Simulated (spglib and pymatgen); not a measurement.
Lu$_{2}$MgS$_{4}$: a form to analyse

```yaml
crystal:
  lattice:
    - [0.00000, 5.46535, 5.46535]
    - [5.46535, 0.00000, 5.46535]
    - [5.46535, 5.46535, 0.00000]
  atoms:
    - { symbol: Mg, position: [0.00000, 0.00000, 0.00000] }
    - { symbol: Mg, position: [0.25000, 0.25000, 0.25000] }
    - { symbol: Lu, position: [0.62500, 0.62500, 0.62500] }
    - { symbol: Lu, position: [0.12500, 0.62500, 0.62500] }
    - { symbol: Lu, position: [0.62500, 0.62500, 0.12500] }
    - { symbol: Lu, position: [0.62500, 0.12500, 0.62500] }
    - { symbol: S, position: [0.85703, 0.38099, 0.38099] }
    - { symbol: S, position: [0.86901, 0.86901, 0.39297] }
    - { symbol: S, position: [0.38099, 0.85703, 0.38099] }
    - { symbol: S, position: [0.86901, 0.86901, 0.86901] }
    - { symbol: S, position: [0.38099, 0.38099, 0.38099] }
    - { symbol: S, position: [0.86901, 0.39297, 0.86901] }
    - { symbol: S, position: [0.38099, 0.38099, 0.85703] }
    - { symbol: S, position: [0.39297, 0.86901, 0.86901] }
```

Give it as an XYZ file.


```xyz
14
Lattice="0.0000 5.4653 5.4653 5.4653 0.0000 5.4653 5.4653 5.4653 0.0000" Properties=species:S:1:pos:R:3 pbc="T T T"
Mg     0.0000     0.0000     0.0000
Mg     2.7327     2.7327     2.7327
Lu     6.8317     6.8317     6.8317
Lu     6.8317     4.0990     4.0990
Lu     4.0990     4.0990     6.8317
Lu     4.0990     6.8317     4.0990
S      4.1645     6.7662     6.7662
S      6.8972     6.8972     9.4989
S      6.7662     4.1645     6.7662
S      9.4989     9.4989     9.4989
S      4.1645     4.1645     4.1645
S      6.8972     9.4989     6.8972
S      6.7662     6.7662     4.1645
S      9.4989     6.8972     6.8972
```

Coordinates from mp-14304 of the Materials Project (computed, not measured). Analysis: spglib and pymatgen, 0.01 Å.
